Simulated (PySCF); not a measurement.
Gas-phase reaction: WOF4 + 4 OH = WO2(OH)2 + 2 HF + F2O

Method: PySCF energies plus ideal-gas RRHO corrections (1 bar). † marks an energy on the PBE0/def2-TZVP geometry and frequencies. CCSD(T) freezes the core. Open shells (unrestricted): OH (multiplicity 2); the rest are closed-shell singlets. Spin-orbit splitting is ignored; it lowers the true energy and changes the entropy of OH. W: scalar-relativistic def2 core potential, no spin-orbit coupling. CCSD(T) isn't extrapolated to the basis-set limit. Warning, large T1 diagnostic: WO2(OH)2, WOF4 (CCSD(T)/def2-SVP†).

BLYP/def2-TZVP† gives ΔH°(298 K) = -180 kJ.

Q: What do CCSD(T)/def2-SVP†, ωB97X-V/def2-TZVP†, LDA/def2-TZVP† give?

A: CCSD(T)/def2-SVP†: -78 kJ; ωB97X-V/def2-TZVP†: -131 kJ; LDA/def2-TZVP†: -405 kJ. For scale, ΔH°(298 K) is -180 kJ at this level, -139 kJ at ωB97M-V/def2-TZVP†, and runs from -405 to 357 kJ over the 18 levels computed.
